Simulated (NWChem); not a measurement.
|  | SMILES | formula | geometry optimised at |
|---|---|---|---|
| A | [Ga]([CH3])([F])[F] | CH3F2Ga | PBE0/def2-SVP |
| B | ClC1=C[SiH2][SiH2]1 | C2H5ClSi2 | PBE0/def2-SVP |
| C | CSB(O)O | CH5BO2S | PBE-D3(BJ)/def2-SVP |
| D | CO[Si@@H](Cl)F | CH4ClFOSi | PBE-D3(BJ)/def2-SVP |

Question: Rank by dipole moment, lowest first, as NWChem gives it at Hartree-Fock/6-31G*. Flexible species stand in one conformer each, which need not be the lowest.

Answer: D (1.57 D), B (1.85 D), A (3.57 D), C (4.00 D)
